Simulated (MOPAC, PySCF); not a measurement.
CH10OSi3, SMILES `CO[SiH]([SiH3])[SiH3]` (C–O–Si–Si torsion 180°), neutral singlet in the gas phase. 

Z-matrix (Å, degrees):
```
Si
O 1 1.6562
C 2 1.4172 1 121.45
H 3 1.0911 2 108.21 1 -178.15
H 3 1.0963 4 108.82 2 -120.89
H 3 1.0964 4 108.73 5 -118.19
H 1 1.4938 2 110.05 3 60.12
Si 1 2.3268 7 110.21 2 -117.83
H 8 1.4843 1 111.54 7 61.18
H 8 1.4846 9 109.08 1 -121.74
H 8 1.4864 9 108.91 10 -118.33
Si 1 2.3384 7 107.24 2 122.17
H 12 1.4858 1 110.65 7 178.28
H 12 1.4865 13 108.61 1 119.33
H 12 1.4868 13 108.30 14 117.42
```
Charge 0, multiplicity 1.

All levels are single points at this geometry (ωB97X-D3(BJ)/def2-TZVP); Pople sets use spherical d functions. Orbital energies aren't observables, and empty levels follow the basis.

HF/3-21G in PySCF gives HOMO (eV) = -10.09.

Task: Estimate the HOMO (eV) from each of these levels: PBE-D3(BJ)/def2-TZVP in PySCF; ωB97X-D3(BJ)/def2-TZVP in PySCF; B3LYP/3-21G in PySCF; PBE/6-31G* in PySCF; SVWN5/6-31G* in PySCF; HF/STO-3G in PySCF; PM3 in MOPAC; PM7 in MOPAC.

Result: 
| level | HOMO (eV) |
|---|---|
| PBE-D3(BJ)/def2-TZVP in PySCF | -6.31 |
| ωB97X-D3(BJ)/def2-TZVP in PySCF | -9.81 |
| B3LYP/3-21G in PySCF | -7.03 |
| PBE/6-31G* in PySCF | -6.10 |
| SVWN5/6-31G* in PySCF | -6.16 |
| HF/STO-3G in PySCF | -7.45 |
| PM3 in MOPAC | -8.98 |
| PM7 in MOPAC | -10.00 |
